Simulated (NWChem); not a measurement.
|  | SMILES | formula | geometry optimised at |
|---|---|---|---|
| A | [OH][Al]([OH])[Br] | AlH2O2Br | B3LYP/6-31G* (spherical d) |
| B | [CH3][Ti]([F])=[S] | CH3FSTi | PBE0/def2-SVP |
| C | [HfH2]([NH2])[NH2] | HfN2H6 | PBE0/def2-SVP |
| D | O1CC(C1)O | C3H6O2 | PBE-D3(BJ)/def2-SVP |

Task: Rank by dipole moment, lowest first, as NWChem gives it at PW91/def2-SVP; def2 core potentials past Kr. Flexible species stand in one conformer each, which need not be the lowest.

Result: A (0.83 D), D (2.55 D), C (2.81 D), B (3.84 D)
